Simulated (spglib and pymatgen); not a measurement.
Space group Pm-3m (No. 221); a = b = c = 5.0424 Å, α = β = γ = 90.00°

| atom | site | symmetry | x | y | z |
|---|---|---|---|---|---|
| Pr | 3c | 4/mm.m | 0.0000 | 0.5000 | 0.5000 |
| Al | 1a | m-3m | 0.0000 | 0.0000 | 0.0000 |
| N | 1b | m-3m | 0.5000 | 0.5000 | 0.5000 |

All Al atoms are moved by 0.15 Å along [010], the rest is kept.

**Question.** Give the symmetry of the changed crystal and its independent sites.

**Answer.** Tetragonal, point group 4mm (order 8, from 48), Pearson symbol tP5. Sites in one of the equivalent settings:

Space group P4mm (No. 99); a = b = c = 5.0424 Å, α = β = γ = 90.00°

| atom | site | symmetry | x | y | z |
|---|---|---|---|---|---|
| Pr | 2c | 2mm. | 0.0000 | 0.5000 | 0.5000 |
| Pr | 1b | 4mm | 0.5000 | 0.5000 | 0.0000 |
| Al | 1a | 4mm | 0.0000 | 0.0000 | 0.0297 |
| N | 1b | 4mm | 0.5000 | 0.5000 | 0.5000 |

Coordinates from mp-1094072 of the Materials Project (computed, not measured). (spglib and pymatgen; tolerance 0.01 Å.)
